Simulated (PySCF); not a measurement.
Gas-phase reaction: 3 I₂ + B₂O₂ = 2 BI₃ + 2 O

Computed with PySCF (xtb for GFN2) and rigid-rotor harmonic-oscillator thermochemistry at 1 bar. † marks an energy on the PBE0/def2-TZVP geometry and frequencies; other levels use their own. CCSD(T) freezes the core. Open shells (unrestricted): O (multiplicity 3, electronic degeneracy 9); the rest are closed-shell singlets. GFN2 has no spin-polarisation term. Spin-orbit splitting is ignored; it lowers the true energy and changes the entropy of O. I: scalar-relativistic def2 core potential, no spin-orbit coupling. CCSD(T) isn't extrapolated to the basis-set limit; its ΔH°(298 K) is 706.5 kJ in def2-SVP and 710.0 kJ in def2-TZVPP. The harmonic model lacks anharmonicity and excited electronic states, which grow with temperature; levels with a mode under 35 cm⁻¹ are left out. Soft modes under 120 cm⁻¹ make the harmonic entropy rough for BI₃. Warning, large T1 diagnostic: B₂O₂ (CCSD(T)/def2-SVP†).

ΔH° and ΔS° at 298 K: BLYP/def2-TZVP† 914 kJ, -5 J/K; CCSD(T)/def2-SVP† 707 kJ, -5 J/K; GFN2-xTB 1605 kJ, -7 J/K; HF/def2-TZVP† 411 kJ, -5 J/K.

### Question
With the heat capacities included, give log10 K (1 bar) at 800, 1000, 1400, 2000, 2500 K from BLYP/def2-TZVP†, CCSD(T)/def2-SVP†, GFN2-xTB, HF/def2-TZVP†.

### Answer
```tsv
T (K)	BLYP/def2-TZVP†	CCSD(T)/def2-SVP†	GFN2-xTB	HF/def2-TZVP†
800	-59.7	-46.1	-104.9	-26.8
1000	-47.6	-36.8	-83.8	-21.3
1400	-33.7	-26.0	-59.6	-15.0
2000	-23.3	-17.9	-41.4	-10.1
2500	-18.4	-14.0	-32.9	-7.9
```
